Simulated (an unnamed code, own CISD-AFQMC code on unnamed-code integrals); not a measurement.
H2OSi, SMILES `O=[SiH2]` (lower singlet) (charge 0, multiplicity 1). This singlet lies 2.76 eV below the relaxed triplet at the level composite: frozen-core CCSD(T) with HF/cc-pVQZ and the correlation energy extrapolated as X^-3 from cc-pVTZ and cc-pVQZ, plus phaseless AFQMC minus CCSD(T) in cc-pVTZ // B3LYP-D3(BJ)/def2-TZVP (unnamed code), with a statistical error of ±0.01 eV.

Z-matrix (Å, degrees):
```
Si
O 1 1.5195
H 1 1.4808 2 124.04
H 1 1.4808 3 111.91 2 -180.00
```
Charge 0, multiplicity 1.

Frozen-core energies in cc-pVTZ from the unnamed code at a geometry from B3LYP-D3(BJ)/def2-TZVP; the HF reference has <S^2> = 0.00 and the T1 diagnostic is 0.022.

```json
[
 {"level": "HF", "energy (Ha)": "-364.98083"},
 {"level": "MP2", "energy (Ha)": "-365.34282"},
 {"level": "CCSD", "energy (Ha)": "-365.35299"}
]
```

**Question.** Estimate the energies of CCSD(T), CCSDT, phaseless AFQMC, CISD trial (own CISD-AFQMC code on the unnamed code integrals; ±0.39 mHa) and CCSDT(Q), and give each level's difference from CCSDT(Q).

**Answer.** 
| level | energy (Ha) | difference from CCSDT(Q) (mHa) |
|---|---|---|
| MP2 | -365.34282 | 27.73 |
| CCSD | -365.35299 | 17.57 |
| CCSD(T) | -365.36888 | 1.68 |
| CCSDT | -365.36933 | 1.22 |
| phaseless AFQMC, CISD trial (own CISD-AFQMC code on the unnamed code integrals; ±0.39 mHa) | -365.37035 | 0.21 |
| CCSDT(Q) | -365.37055 | 0.00 |
